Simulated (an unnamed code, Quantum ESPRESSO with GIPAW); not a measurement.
# C2H4NO2: from the crystal structure to its NMR spectrum

Wanted: NMR shieldings and quadrupolar couplings for each site of C2H4NO2.

Method: DFT, PBEsol, plane-wave PAW (pslibrary 1.0.0 recipes), scalar-relativistic, GIPAW; a patched development version of the program, in Quantum ESPRESSO with GIPAW 8.0dev (patched build).

### 1. Starting point

Symmetry: C2/m, No. 12, monoclinic system. Conventional cell: a = 8.205 Å, b = 10.506 Å, c = 4.146 Å, α = 90.00°, β = 109.58°, γ = 90.00°. O has 1 C at 1.27 Å nearest. Nearest to N lie 4 H at 1.05 Å. C has 2 C at 1.22 to 1.46 Å nearest. Nearest to C lie 2 O at 1.27 Å and 1 C at 1.46 Å. Nearest to H lie 1 N at 1.05 Å. H has 1 N at 1.05 Å nearest. Farther neighbours and most contacts between anions are not listed.

The cell is an entry of the Crystallography Open Database; it need not be the form that is stable at ambient conditions.

This structure had its atoms relaxed beforehand (DFT, PBEsol, plane-wave PAW (pslibrary 1.0.0 recipes), Quantum ESPRESSO with GIPAW), starting from the database entry, since shieldings follow bond lengths closely.

### 2. The SCF step

First the ground state. The response equations take the occupied wavefunctions as exact, so conv_thr is set much tighter than for an energy. No empty states are asked for: the response is solved without them. The mesh has a spacing of 0.27 Å⁻¹ at most. The PAW files were made with ld1.x from the pslibrary 1.0.0 recipes, with GIPAW reconstruction switched on.

Input file scf.in:

```
&control
  calculation = 'scf'
  prefix = 'x'
  outdir = './tmp/'
  pseudo_dir = './'
/
&system
  ibrav = 0
  nat = 18
  ntyp = 4
  ecutwfc = 55
  ecutrho = 340
  nbnd = 29
/
&electrons
  conv_thr = 1.0d-10
  mixing_beta = 0.7
  electron_maxstep = 100
/
ATOMIC_SPECIES
  O 15.999 O.pbesol-n-kjpaw_psl.1.0.0-gipaw.UPF
  N 14.007 N.pbesol-n-kjpaw_psl.1.0.0-gipaw.UPF
  C 12.011 C.pbesol-n-kjpaw_psl.1.0.0-gipaw.UPF
  H 1.008 H.pbesol-kjpaw_psl.1.0.0-gipaw.UPF
CELL_PARAMETERS angstrom
  4.10250000 -5.25300000 0.00000000
  4.10250000 5.25300000 0.00000000
  -1.38941875 0.00000000 3.90625544
ATOMIC_POSITIONS crystal
  O 0.83281725 0.61683906 0.19177611
  O 0.38316094 0.16718275 0.80822389
  O 0.16718275 0.38316094 0.80822389
  O 0.61683906 0.83281725 0.19177611
  N 0.28414514 0.71585486 0.50000000
  N 0.71585486 0.28414514 0.50000000
  C 0.06415454 0.06415454 0.95716145
  C 0.93584546 0.93584546 0.04283855
  C 0.21677539 0.21677539 0.84996746
  C 0.78322461 0.78322461 0.15003254
  H 0.32353777 0.87090971 0.66296396
  H 0.12909029 0.67646223 0.33703604
  H 0.67646223 0.12909029 0.33703604
  H 0.87090971 0.32353777 0.66296396
  H 0.39954621 0.71904482 0.36126523
  H 0.28095518 0.60045379 0.63873477
  H 0.60045379 0.28095518 0.63873477
  H 0.71904482 0.39954621 0.36126523
K_POINTS automatic
  4 4 6 0 0 0
```

Launch:

```console
mpirun -np 4 pw.x -nk 4 -in scf.in > scf.out
```

The log of the run:

```text
[...]
as large as its charge; the limit is 4.5
     Functions over the limit replaced by smooth ones with the moment of the charge, as mend_augmentation asks: 2
     This moves results (see INPUT_PW). Waves and levels in the save fit builds from 8.0dev_s219 on
     using ibrav=0 with symmetry is DISCOURAGED, use correct ibrav instead

     bravais-lattice index     =            0
     lattice parameter (alat)  =      12.5953  a.u.
     unit-cell volume          =    1136.1698 (a.u.)^3
     number of atoms/cell      =           18
     number of atomic types    =            4
     number of electrons       =        58.00
     number of Kohn-Sham states=           29
     kinetic-energy cutoff     =      55.0000  Ry
     charge density cutoff     =     340.0000  Ry
     scf convergence threshold =      1.0E-10
     mixing beta               =       0.7000
     number of iterations used =            8  plain     mixing
     Exchange-correlation= SLA-PW-PSX-PSC
                           (   1   4  10   8   0   0   0)
[...]
O                 6.00    15.99900     O ( 1.00)
     N                 5.00    14.00700     N ( 1.00)
     C                 4.00    12.01100     C ( 1.00)
     H                 1.00     1.00800     H ( 1.00)

      4 Sym. Ops., with inversion, found
[...]
number of k points=    34
[...]
Dense  grid:   120245 G-vectors     FFT dimensions: (  75,  75,  45)

     Smooth grid:    62689 G-vectors     FFT dimensions: (  60,  60,  40)

     Check: negative core charge=   -0.000008

     Initial potential from superposition of free atoms

     starting charge      57.9997, renormalised to      58.0000
     Starting wfcs are   48 randomized atomic wfcs

     Self-consistent Calculation

     iteration #  1     ecut=    55.00 Ry     beta= 0.70
     Davidson diagonalization with overlap
     ethr =  1.00E-02,  avg # of iterations =  2.0

     total energy              =    -301.12009735 Ry
     estimated scf accuracy    <       2.07628441 Ry

     iteration #  2     ecut=    55.00 Ry     beta= 0.70
     Davidson diagonalization with overlap
     ethr =  3.58E-03,  avg # of iterations =  6.6

     total energy              =    -301.89856433 Ry
     estimated scf accuracy    <       0.91104652 Ry

     iteration #  3     ecut=    55.00 Ry     beta= 0.70
     Davidson diagonalization with overlap
     ethr =  1.57E-03,  avg # of iterations =  2.3

     total energy              =    -301.89929563 Ry
     estimated scf accuracy    <       0.17032010 Ry

[...]
total energy              =    -302.10195004 Ry
[...]
iteration # 30     ecut=    55.00 Ry     beta= 0.70
     Davidson diagonalization with overlap
     ethr =  8.00E-13,  avg # of iterations = 13.2

     total energy              =    -302.10195004 Ry
     estimated scf accuracy    <          4.7E-10 Ry

     iteration # 31     ecut=    55.00 Ry     beta= 0.70
     Davidson diagonalization with overlap
     ethr =  8.00E-13,  avg # of iterations =  5.9

     End of self-consistent calculation
     [one-electron energies left out]

!    total energy              =    -302.10195004 Ry
     total all-electron energy =     -1131.296064 Ry
     estimated scf accuracy    <          5.4E-12 Ry

     The total energy is the sum of the following terms:
     one-electron contribution =    -136.19366048 Ry
     hartree contribution      =      91.46811841 Ry
     xc contribution           =     -64.39789191 Ry
     ewald contribution        =    -117.44324227 Ry
     one-center paw contrib.   =     -75.53527378 Ry

     convergence has been achieved in  31 iterations
[...]
JOB DONE.
```

It took 2.9 min on 4 MPI ranks of Arm Neoverse V1, shared host; peak memory 0.72 GiB; 11 min of CPU time.

It converged in 31 cycles to an estimated accuracy of 5e-12 Ry, on 34 irreducible k-points.

### 3. Shieldings

The job finds the current that a weak uniform field induces (applied as a long wave, q_gipaw) and the field that this current makes at each nucleus. On atoms with p or d valence electrons much of the paramagnetic part arises close to the nucleus, where the PAW partial waves rebuild the true states. pawproj makes the reconstruction use the PAW data sets' own projectors.

Input file nmr.in:

```
&inputgipaw
  job = 'nmr'
  prefix = 'x'
  tmp_dir = './tmp/'
  restart_mode = 'from_scratch'
  verbosity = 'low'
  q_gipaw = 0.01
  spline_ps = .true.
  conv_threshold = 1.0d-11
  use_nmr_macroscopic_shape = .false.
  pawproj(1) = .true.
  pawproj(2) = .true.
  pawproj(3) = .true.
  pawproj(4) = .true.
/
```

Launch:

```console
mpirun -np 4 gipaw.x -in nmr.in > nmr.out
```

The log of the run:

```text
[banner, memory and clock lines left out]
[a note of our patched build left out]

     Parallelizing q-star over 1 images

     IMPORTANT: XC functional enforced from input :
     Exchange-correlation= PBESOL
                           (   1   4  10   8   0   0   0)
     Any further DFT definition will be discarded
     Please, verify this is what you really want

     In N.pbesol-n-kjpaw_psl.1.0.0-gipaw.UPF the largest augmentation function (projectors 1 and 4, L = 1) is 9.4 times
     as large as its charge; the limit is 4.5
     Functions over the limit replaced by smooth ones with the moment of the charge, as in the saved run: 2

     Check: negative core charge=   -0.000008
[...]
projs nearly linearly dependent: l=0  n1,n2= 1, 2  s=  0.99970544
[...]
alpha_pv=     41.5953 eV

     spline_ps is .false., expect some extrapolation errors

     q-space interpolation up to    66.00 Rydberg

     GIPAW job: nmr
     NMR macroscopic correction: no
[...]
Computing the magnetic susceptibility     isolve=0    ethr=  0.1000E-10
     Starting from scratch
     k-point #    1 of    34      pool #  1    cpu time:       0.9
[...]
End of magnetic susceptibility calculation

     f-sum rule (1st term):
           -55.3206         -0.0000         -0.0208
             0.0000        -55.3742          0.0000
            -0.0209         -0.0000        -55.3759

     f-sum rule (2nd term):
            -1.0217          0.0000          0.0210
            -0.0000         -0.9678          0.0000
             0.0211          0.0000         -0.9660

     f-sum rule (should be   -56.3397):
           -56.3423         -0.0000          0.0002
             0.0000        -56.3421          0.0000
             0.0002         -0.0000        -56.3418

[... susceptibilities left out ...]
     Contributions to the NMR chemical shifts: -------------------------------

     Macroscopic shape contribution in ppm:                    0.00
             0.0000          0.0000          0.0000
             0.0000          0.0000          0.0000
             0.0000          0.0000          0.0000

     Core contribution in ppm:

     Atom  1  O   pos: (  0.852305 -0.170218  0.112394)  core sigma:         270.50
     Atom  2  O   pos: (  0.170262 -0.170218  0.473676)  core sigma:         270.50
     Atom  3  O   pos: (  0.170262  0.170218  0.473676)  core sigma:         270.50
     Atom  4  O   pos: (  0.852305  0.170218  0.112394)  core sigma:         270.50
     Atom  5  N   pos: (  0.511283  0.340242  0.293035)  core sigma:         235.22
     Atom  6  N   pos: (  0.511283 -0.340242  0.293035)  core sigma:         235.22
     Atom  7  C   pos: ( -0.120554 -0.000000  0.560963)  core sigma:         199.99
     Atom  8  C   pos: (  1.143120 -0.000000  0.025106)  core sigma:         199.99
     Atom  9  C   pos: (  0.089672  0.000000  0.498140)  core sigma:         199.99
     Atom 10  C   pos: (  0.932894 -0.000000  0.087930)  core sigma:         199.99
     Atom 11  H   pos: (  0.596997  0.431398  0.388543)  core sigma:           0.00
     Atom 12  H   pos: (  0.425570  0.431398  0.197527)  core sigma:           0.00
     Atom 13  H   pos: (  0.425570 -0.431398  0.197527)  core sigma:           0.00
     Atom 14  H   pos: (  0.596997 -0.431398  0.388543)  core sigma:           0.00
     Atom 15  H   pos: (  0.613198  0.251805  0.211727)  core sigma:           0.00
     Atom 16  H   pos: (  0.409368  0.251805  0.374343)  core sigma:           0.00
     Atom 17  H   pos: (  0.409368 -0.251805  0.374343)  core sigma:           0.00
     Atom 18  H   pos: (  0.613198 -0.251805  0.211727)  core sigma:           0.00

     Bare contribution in ppm:

     Atom  1  O   pos: (  0.852305 -0.170218  0.112394)  bare sigma:         -26.82
[...]
Atom  2  O   pos: (  0.170262 -0.170218  0.473676)  bare sigma:         -26.82
[...]
Atom  3  O   pos: (  0.170262  0.170218  0.473676)  bare sigma:         -26.82
[...]
Atom  4  O   pos: (  0.852305  0.170218  0.112394)  bare sigma:         -26.82
[...]
Atom  5  N   pos: (  0.511283  0.340242  0.293035)  bare sigma:          40.87
[...]
Atom  6  N   pos: (  0.511283 -0.340242  0.293035)  bare sigma:          40.87
[...]
Atom  7  C   pos: ( -0.120554 -0.000000  0.560963)  bare sigma:         -29.43
[...]
Atom  8  C   pos: (  1.143120 -0.000000  0.025106)  bare sigma:         -29.43
[...]
Atom  9  C   pos: (  0.089672  0.000000  0.498140)  bare sigma:         -78.63
[...]
Atom 10  C   pos: (  0.932894 -0.000000  0.087930)  bare sigma:         -78.63
[...]
Atom 11  H   pos: (  0.596997  0.431398  0.388543)  bare sigma:          15.53
[...]
Atom 12  H   pos: (  0.425570  0.431398  0.197527)  bare sigma:          15.53
[...]
Atom 13  H   pos: (  0.425570 -0.431398  0.197527)  bare sigma:          15.53
[...]
Atom 14  H   pos: (  0.596997 -0.431398  0.388543)  bare sigma:          15.53
[...]
Atom 11  H   pos: (  0.596997  0.431398  0.388543)  para_oo sigma:           0.00
[...]
Atom 12  H   pos: (  0.425570  0.431398  0.197527)  para_oo sigma:           0.00
[...]
Atom 13  H   pos: (  0.425570 -0.431398  0.197527)  para_oo sigma:           0.00
[...]
Atom 14  H   pos: (  0.596997 -0.431398  0.388543)  para_oo sigma:           0.00
[...]
Atom 15  H   pos: (  0.613198  0.251805  0.211727)  para_oo sigma:           0.00
[...]
Atom 16  H   pos: (  0.409368  0.251805  0.374343)  para_oo sigma:           0.00
[...]
Atom 17  H   pos: (  0.409368 -0.251805  0.374343)  para_oo sigma:           0.00
[...]
Atom 18  H   pos: (  0.613198 -0.251805  0.211727)  para_oo sigma:           0.00
[...]
Paramagnetic US L_R Q_R contribution in ppm:

     Atom  1  O   pos: (  0.852305 -0.170218  0.112394)  para_lq sigma:        -222.43
[...]
Atom  2  O   pos: (  0.170262 -0.170218  0.473676)  para_lq sigma:        -222.43
[...]
Atom  3  O   pos: (  0.170262  0.170218  0.473676)  para_lq sigma:        -222.43
[...]
Atom  4  O   pos: (  0.852305  0.170218  0.112394)  para_lq sigma:        -222.43
[...]
Atom  5  N   pos: (  0.511283  0.340242  0.293035)  para_lq sigma:         -46.45
[...]
Atom  6  N   pos: (  0.511283 -0.340242  0.293035)  para_lq sigma:         -46.45
[...]
Atom  7  C   pos: ( -0.120554 -0.000000  0.560963)  para_lq sigma:         -24.43
[...]
Atom  8  C   pos: (  1.143120 -0.000000  0.025106)  para_lq sigma:         -24.43
[...]
Atom  9  C   pos: (  0.089672  0.000000  0.498140)  para_lq sigma:         -28.54
[...]
Atom 10  C   pos: (  0.932894 -0.000000  0.087930)  para_lq sigma:         -28.54
[...]
Atom 11  H   pos: (  0.596997  0.431398  0.388543)  para_lq sigma:           0.00
[...]
Atom 12  H   pos: (  0.425570  0.431398  0.197527)  para_lq sigma:           0.00
[...]
Atom 13  H   pos: (  0.425570 -0.431398  0.197527)  para_lq sigma:           0.00
[...]
Atom 14  H   pos: (  0.596997 -0.431398  0.388543)  para_lq sigma:           0.00
[...]
Atom 15  H   pos: (  0.613198  0.251805  0.211727)  para_lq sigma:           0.00
[...]
Atom 16  H   pos: (  0.409368  0.251805  0.374343)  para_lq sigma:           0.00
[...]
Atom 17  H   pos: (  0.409368 -0.251805  0.374343)  para_lq sigma:           0.00
[...]
Atom 18  H   pos: (  0.613198 -0.251805  0.211727)  para_lq sigma:           0.00
[...]
Total NMR chemical shifts in ppm: ---------------------------------------
     (adopting the Simpson convention for anisotropy and asymmetry)-----------

     Atom  1  O   pos: (  0.852305 -0.170218  0.112394)  Total sigma:         -80.64
          -108.3674         83.4721         77.3611
            81.1693       -267.6925        -25.8500
            87.2874        -20.5216        134.1290

     O       1    anisotropy:    360.13    eta:    0.9049
[...]
Atom  2  O   pos: (  0.170262 -0.170218  0.473676)  Total sigma:         -80.64
[... its tensor is left out ...]
     Atom  3  O   pos: (  0.170262  0.170218  0.473676)  Total sigma:         -80.64
[... its tensor is left out ...]
     Atom  4  O   pos: (  0.852305  0.170218  0.112394)  Total sigma:         -80.64
[... its tensor is left out ...]
     Atom  5  N   pos: (  0.511283  0.340242  0.293035)  Total sigma:         200.89
           201.2440          0.0000          1.9885
            -0.0000        200.9338         -0.0000
             0.8831         -0.0000        200.4849

     N       5    anisotropy:     -2.26    eta:    0.9386
[...]
Atom  6  N   pos: (  0.511283 -0.340242  0.293035)  Total sigma:         200.89
[... its tensor is left out ...]
     Atom  7  C   pos: ( -0.120554 -0.000000  0.560963)  Total sigma:          90.70
           210.1554         -0.0000        -56.6298
            -0.0000         25.3400         -0.0000
           -54.9550          0.0000         36.6177

     C       7    anisotropy:    203.76    eta:    0.0376
[...]
Atom  8  C   pos: (  1.143120 -0.000000  0.025106)  Total sigma:          90.70
[... its tensor is left out ...]
     Atom  9  C   pos: (  0.089672  0.000000  0.498140)  Total sigma:           4.02
           -67.1274          0.0000         38.2343
             0.0000         28.7702          0.0000
            36.3327          0.0000         50.4092

     C       9    anisotropy:   -122.96    eta:    0.3961
[...]
Atom 10  C   pos: (  0.932894 -0.000000  0.087930)  Total sigma:           4.02
[... its tensor is left out ...]
     Atom 11  H   pos: (  0.596997  0.431398  0.388543)  Total sigma:          16.50
            16.0336          7.1936          6.5124
             7.5347         18.6266          6.5905
             7.2939          7.3238         14.8399

     H      11    anisotropy:     21.45    eta:    0.1191
[...]
Atom 12  H   pos: (  0.425570  0.431398  0.197527)  Total sigma:          16.50
[... its tensor is left out ...]
     Atom 13  H   pos: (  0.425570 -0.431398  0.197527)  Total sigma:          16.50
[... its tensor is left out ...]
     Atom 14  H   pos: (  0.596997 -0.431398  0.388543)  Total sigma:          16.50
[... its tensor is left out ...]
     Atom 15  H   pos: (  0.613198  0.251805  0.211727)  Total sigma:          16.09
            20.4534         -7.9336         -7.4490
            -8.2539         14.7762          5.9694
            -7.9588          5.9814         13.0469

     H      15    anisotropy:     22.92    eta:    0.0904
[...]
Atom 16  H   pos: (  0.409368  0.251805  0.374343)  Total sigma:          16.09
[... its tensor is left out ...]
     Atom 17  H   pos: (  0.409368 -0.251805  0.374343)  Total sigma:          16.09
[... its tensor is left out ...]
     Atom 18  H   pos: (  0.613198 -0.251805  0.211727)  Total sigma:          16.09
[... its tensor is left out ...]
```

Wall time 23 min (4 MPI ranks); peak memory 0.42 GiB.

The f-sum rule is met to 0.0026 of 56.3 (0.005 %). Converged shieldings require that this miss be small, but a small miss does not prove them. This build smooths some augmentation functions of the files as it reads them, which, it says, moves results; by how much was not measured here.

From the symmetric part of each tensor, with principal values σ11 ≤ σ22 ≤ σ33: σ_iso is their mean, the span is σ33 − σ11 and the skew 3(σ_iso − σ22)/span. (gipaw.x prints an anisotropy in another convention.)

```csv
site,atom no.,atoms in cell,σ_iso (ppm),span (ppm),skew
O,1,4,-80.6,468.8,0.07
N,5,2,200.9,3.0,-0.05
C(1),7,2,90.7,206.3,0.95
C(2),9,2,4.0,139.2,-0.53
H(1),11,4,16.50,22.30,0.85
H(2),15,4,16.09,23.61,0.88
```

The macroscopic shape term is switched off. For a spherical sample the valence susceptibility of this run would add about 6 ppm to every site, a rough estimate, since the susceptibility converges slowly and lacks part of the PAW terms. Differences within the crystal don't depend on it, but shieldings of different compounds can't be compared to better than a few ppm without it.

In this run the largest span is that of O (site symmetry 1), with principal values -309.3, -92.1 and 159.4 ppm. On H(1) the most shielded direction lies 6° off its short bond to N.

(Continued in part 2 of 2.)

[Banner, clock, file and message-heading lines were taken out of the pw.x and gipaw.x logs.]

[Logs are printed without paths, hosts, clocks, repeated set-up lines and the standing remarks that a program may print on its own settings, such as how far it seeks lower states.]

[Hosts, paths, dates, database ids (printed as entryN), source tags and the programs' standing remarks are cut or masked in the printed files.]

[Where no reference line passes its bar on scatter, no shift is given, so a measured shift of this compound may stand uncompared.]
